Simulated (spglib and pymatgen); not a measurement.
A powder of Ho2MgSi2 is tetragonal.

Simulated powder pattern, Cu Kα, λ = 1.54184 Å (kinematic, ideal powder, no thermal factors, no anomalous dispersion; the 18 strongest lines at most, above 1 %, up to 2θ = 90°):

```csv
2θ (°),I/Imax (%)
17.60,9.0
21.24,35
24.98,24
27.99,46
33.02,45
35.41,100
40.00,18
43.27,17
52.32,17
52.97,19
54.63,9.5
57.70,27
59.27,16
60.38,11
70.70,16
72.12,8.4
74.25,12
82.15,8.1
```

### Question
Index the lines and give the lattice centring and cell parameters.

### Answer
Centring P, a = b = 7.1280 Å, c = 4.1822 Å, α = β = γ = 90.00°. Lines: 17.60° (110), 21.24° (001), 24.98° (200), 27.99° (210), 33.02° (201), 35.41° (211), 40.00° (310), 43.27° (002), 52.32° (212), 52.97° (410), 54.63° (330), 57.70° (411), 59.27° (331), 60.38° (312), 70.70° (412), 72.12° (332), 74.25° (213), 82.15° (531). The structure behind the pattern has space group P4/mbm (No. 127); the lines alone need not fix it.

Coordinates from mp-1205678 of the Materials Project (computed, not measured). Analysis: spglib and pymatgen, 0.01 Å.
